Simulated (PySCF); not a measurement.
Gas-phase reaction: SnBr4 + 2 H = SnBr2 + 2 HBr

Energies from PySCF, thermal terms from the rigid-rotor harmonic-oscillator model, ideal gas at 1 bar. † marks an energy on the PBE0/def2-TZVP geometry and frequencies. CCSD(T) freezes the core. Open shells (unrestricted): H (multiplicity 2); the rest are closed-shell singlets. B3LYP is the form with VWN-RPA correlation. Sn: scalar-relativistic def2 core potential, no spin-orbit coupling. Br: all electrons, no relativistic terms. CCSD(T) isn't extrapolated to the basis-set limit.

```csv
level,"ΔH°(298 K), kJ"
B3LYP/def2-TZVP†,___
BLYP/def2-TZVP†,-364
CCSD(T)/def2-SVP†,-294
HF/def2-TZVP†,-207
M06-2X/def2-TZVP†,-271
PBE0/def2-QZVP†,___
r2SCAN/def2-TZVP†,___
LDA/def2-TZVP†,-323
ωB97X-V/def2-TZVP†,___
```

Task: Some entries are withheld; supply them.

Result: 
- B3LYP/def2-TZVP†, ΔH°(298 K), kJ: -349
- PBE0/def2-QZVP†, ΔH°(298 K), kJ: -295
- r2SCAN/def2-TZVP†, ΔH°(298 K), kJ: -292
- ωB97X-V/def2-TZVP†, ΔH°(298 K), kJ: -286
